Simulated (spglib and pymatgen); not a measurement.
Space group C2/c (No. 15); a = 16.149 Å, b = 6.664 Å, c = 7.646 Å, α = γ = 90.00°, β = 97.41°

```csv
atom,site,symmetry,x,y,z
Ca,8f,1,0.4110,0.3914,0.0821
Ca,8f,1,0.2172,0.4210,0.3220
Ca,4e,2,0.0000,0.4273,0.2500
Pt,8f,1,0.1107,0.7134,0.0835
```

Problem. List all atoms of the conventional cell.

Solution. 28 atoms, in fractional coordinates:

| atom | x | y | z |
|---|---|---|---|
| Ca | 0.0890 | 0.1086 | 0.9179 |
| Ca | 0.0890 | 0.8914 | 0.4179 |
| Ca | 0.4110 | 0.3914 | 0.0821 |
| Ca | 0.4110 | 0.6086 | 0.5821 |
| Ca | 0.5890 | 0.3914 | 0.4179 |
| Ca | 0.5890 | 0.6086 | 0.9179 |
| Ca | 0.9110 | 0.1086 | 0.5821 |
| Ca | 0.9110 | 0.8914 | 0.0821 |
| Ca | 0.2172 | 0.4210 | 0.3220 |
| Ca | 0.2172 | 0.5790 | 0.8220 |
| Ca | 0.2828 | 0.0790 | 0.6780 |
| Ca | 0.2828 | 0.9210 | 0.1780 |
| Ca | 0.7172 | 0.0790 | 0.8220 |
| Ca | 0.7172 | 0.9210 | 0.3220 |
| Ca | 0.7828 | 0.4210 | 0.1780 |
| Ca | 0.7828 | 0.5790 | 0.6780 |
| Ca | 0.0000 | 0.4273 | 0.2500 |
| Ca | 0.0000 | 0.5727 | 0.7500 |
| Ca | 0.5000 | 0.0727 | 0.7500 |
| Ca | 0.5000 | 0.9273 | 0.2500 |
| Pt | 0.1107 | 0.2866 | 0.5835 |
| Pt | 0.1107 | 0.7134 | 0.0835 |
| Pt | 0.3893 | 0.2134 | 0.4165 |
| Pt | 0.3893 | 0.7866 | 0.9165 |
| Pt | 0.6107 | 0.2134 | 0.0835 |
| Pt | 0.6107 | 0.7866 | 0.5835 |
| Pt | 0.8893 | 0.2866 | 0.9165 |
| Pt | 0.8893 | 0.7134 | 0.4165 |

Structure: Materials Project mp-1103570, relaxed with DFT. By spglib and pymatgen, symprec 0.01 Å.
